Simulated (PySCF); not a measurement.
SMILES O=C(O)[SiH2]C[SeH] (C2H6O2SeSi) (GFN2-xTB optimised geometry):

```
12

O      2.923    -0.382     0.000
C      1.719    -0.382     0.000
O      1.008    -1.515    -0.028
Si     0.567     1.159     0.000
C     -0.895     0.733     1.147
Se    -1.602    -1.070     0.742
H      1.570    -2.309    -0.038
H      1.311     2.309     0.508
H      0.091     1.326    -1.374
H     -1.716     1.431     0.992
H     -0.618     0.747     2.201
H     -2.923    -0.793     1.295
```

Level of theory: B3LYP/def2-TZVP in PySCF 2.14.0.

**Question.** What are the frontier orbital energies and the dipole moment?

**Answer.** HOMO-2 -8.68 eV, HOMO-1 -7.67 eV, HOMO -6.28 eV, LUMO -1.07 eV, LUMO+1 -0.36 eV; dipole moment 1.70 D.

Meta-Löwdin charges at B3LYP/def2-TZVP: O1 -0.44, C2 0.32, O3 -0.45, Si4 0.63, C5 -0.52, Se6 0.00, H7 0.35, H8 -0.09, H9 -0.09, H10 0.14, H11 0.13, H12 0.03.
